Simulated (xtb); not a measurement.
B(H)(NCO)(OH) (CH2BNO2), SMILES O=C=NBO. All values are semi-empirical tight-binding results from xtb (GFN2-xTB unless named), good for trends rather than for accurate numbers. The structure is a stationary point at GFN2-xTB. Other conformers were not sampled.

```yaml
point_group_as_xtb_finds_it: Cs
orbital_gap: 5.28 eV
dipole_moment: 1.96 D
zero_point_energy: 25.1 kcal/mol
G − E(el) at 298.15 K (modified RRHO): 7.3 kcal/mol
static polarisability (D4 model): 39.4 bohr³
solvation energy, GFN2-xTB/ALPB(water): -5.5 kcal/mol
solvation energy, GFN2-xTB/ALPB(toluene): -5.0 kcal/mol
```

Task: Give the IR lines (harmonic; lines under 4 % of the strongest left out, lines within 3 cm⁻¹ merged). (The exact figures need the calculation; the answer reports its results.)

Result: ν (cm⁻¹): 648 (m), 962 (w), 1084 (m), 1306 (m), 1557 (w), 2521 (vs), 2644 (w) (against the strongest line: vs over 80 %, s over 45 %, m over 15 %, w over 4 %, vw less)
